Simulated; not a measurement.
The volume per atom in a series of structures.

Cell A: CaZrS3 (Pnma), 20 atoms in the cell; this is a cell whose start was taken from, or built on, an entry of a structure database, and that this text hasn't matched to a measured one, k-point mesh 5×5×4 on the run's own vectors.
```xyz
20
Lattice="0.0000 0.0000 6.5703 7.0705 0.0000 0.0000 0.0000 9.6482 0.0000" Properties=species:S:1:pos:R:3 pbc="T T T"
Ca     0.6517     2.4120     0.2184
Ca     6.4189     7.2361     6.3519
Ca     2.8836     7.2361     3.5036
Ca     4.1869     2.4120     3.0667
Zr     0.0000     0.0000     3.2851
Zr     3.5353     0.0000     0.0000
Zr     3.5353     4.8241     0.0000
Zr     0.0000     4.8241     3.2851
S      1.3505     5.4410     5.3613
S      5.7200     4.2072     1.2090
S      2.1848     4.2072     2.0762
S      4.8858     5.4410     4.4941
S      4.8858     9.0312     4.4941
S      2.1848     0.6169     2.0762
S      5.7200     0.6169     1.2090
S      1.3505     9.0312     5.3613
S      6.8321     2.4120     4.1040
S      0.2384     7.2361     2.4663
S      3.7737     7.2361     0.8189
S      3.2969     2.4120     5.7514
```

Cell B: CaZrS3 (Pnma), 20 atoms in the cell; this is a structure built by hand that this text hasn't matched to a measured one, k-point mesh 9×4×3 on the run's own vectors.
```xyz
20
Lattice="0.0000 -3.7383 0.0000 -8.3845 0.0000 0.0000 0.0000 0.0000 -14.0633" Properties=species:S:1:pos:R:3 pbc="T T T"
Ca    -7.5501    -2.8037   -11.2048
Ca    -0.8344    -0.9346    -2.8585
Ca    -5.0267    -0.9346    -4.1731
Ca    -3.3579    -2.8037    -9.8902
Zr    -2.5479    -0.9346   -13.4388
Zr    -5.8366    -2.8037    -0.6245
Zr    -1.6443    -2.8037    -6.4072
Zr    -6.7402    -0.9346    -7.6561
S     -2.8372    -0.9346    -7.6666
S     -5.5473    -2.8037    -6.3967
S     -1.3550    -2.8037    -0.6350
S     -7.0295    -0.9346   -13.4283
S     -6.9032    -2.8037    -2.8771
S     -1.4813    -0.9346   -11.1862
S     -5.6736    -0.9346    -9.9087
S     -2.7109    -2.8037    -4.1546
S     -4.1360    -2.8037   -12.6173
S     -4.2485    -0.9346    -1.4460
S     -8.4408    -0.9346    -5.5856
S      0.0563    -2.8037    -8.4777
```

Computed with an electronic-structure code (plane waves, PAW), the program's default PAW set. Each column's cells are at rest at that level. No structure search was made; lower ones may exist. Larger cells are relaxed from a start prepared with the learned potential CHGNet, on a coarser mesh till forces fall under 0.03 eV/Å, which some starts already meet. The meshes named are those of the closing points.

Values (Å³):

```tsv
system	PBE
A	22.41
B	22.04
```

With PBE the value of A exceeds that of B by 0.37 Å³.

The program is a code for electronic structure.
